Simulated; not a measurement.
# Habitual settings against a tight run: LuTlTe2 (P1, 4 atoms in the cell)

Self-consistent single point.

```
CELL_PARAMETERS angstrom
      2.18750     1.26295     8.13270
     -2.18750     1.26295     8.13270
      0.00000    -2.52590     8.13270
ATOMIC_POSITIONS crystal
  Lu 0.50204 0.49685 0.50058
  Tl 0.99888 0.01252 0.98958
  Te 0.76821 0.75477 0.76843
  Te 0.23087 0.23585 0.24141
```

Computed with LDA (PW92), harder PAW files (source: dft) made with PBE (plane waves).

Base settings: basis.ecutwfc = 680 eV; kpoints.mp_grid.grid = 5 5 5; kpoints.mp_grid.shift = 0.5 0.5 0.5; hamiltonian.xc = lda; hamiltonian.pseudopotentials = {kind: paw, source: dft}; scf.occupations.method = fermi_dirac; scf.occupations.width = 0.02 eV.

Tight run (finer mesh or higher cutoff; not a proven limit): basis.ecutwfc: 680 eV → 950 eV; kpoints.mp_grid.grid: 5 5 5 → 7 7 7; scf.convergence.dr2_threshold: default (1e-07 eV) → 1e-09 eV. It gave gap on the k-point mesh 0.47 eV; pressure -3.15 GPa; largest force (vector length) 0.107 eV/Å.

Quick runs, as changes from the base:
- A: the base itself
- B: basis.ecutwfc: 680 eV → 545 eV; kpoints.mp_grid.grid: 5 5 5 → 2 2 2; hamiltonian.xc: lda → pbesol; scf.occupations.method: fermi_dirac → gaussian; scf.occupations.width: 0.02 eV → 0.2 eV [PBEsol]
- C: basis.ecutwfc: 680 eV → 475 eV; kpoints.mp_grid.grid: 5 5 5 → 4 4 4
- D: basis.ecutwfc: 680 eV → 340 eV; kpoints.mp_grid.grid: 5 5 5 → 4 4 4
- E: kpoints.mp_grid.grid: 5 5 5 → 2 2 2; hamiltonian.xc: lda → hse06 [HSE06]

Dashes: energy of B, E, another energy zero; time of B, D, under 30 s; count of E, another kind of functional, whose work the count does not hold.

Gaps are read on each run's own mesh, which may miss the band edges.

† marks runs with another functional, U, potentials or spin treatment: their distance from the tight run is not a convergence error alone.

The count of work is k-points × plane waves × bands × iterations; it is no time. Core times come from one kind of shared machine and are given to one figure; runs under 30 s give none.

Pressures in the table are the program's without its Pulay estimate, at a fixed set of plane waves; the tight run's value above holds the estimate.

The starting cell comes from a database of computed structures (which also holds hypothetical and non-ambient phases and stackings), without a prior relaxation at this level. Its atoms were displaced at random from the sites of space group no. 166. Spin-orbit coupling is off. In the base run, with a pressure of about -3 GPa the cell is away from its equilibrium volume at this level. The shifted mesh does not hold Γ, so a gap read on it misses any band edge there.

```tsv
run	energy less tight (meV/atom)	pressure less tight (GPa)	largest miss in a force vector (eV/Å)	gap on the mesh less tight (eV)	count of work / tight	core time / tight (rough)
A	4.0	0.06	0.003	0.013	0.19	0.1
B†	–	2.67	0.169	0.800	0.0085	–
C	186.3	-8.68	0.010	0.317	0.055	0.06
D	9092.6	-271.92	0.274	0.412	0.034	–
E†	–	5.49	0.147	1.496	–	0.2
```

Among the runs at the tight run's level, the energy misses run from 4.0 to 9092.6 meV/atom.

Left out of this page: 2 runs of the series outside the window shown, repeating another row's setting, or not comparable.

Keys are those of the program.
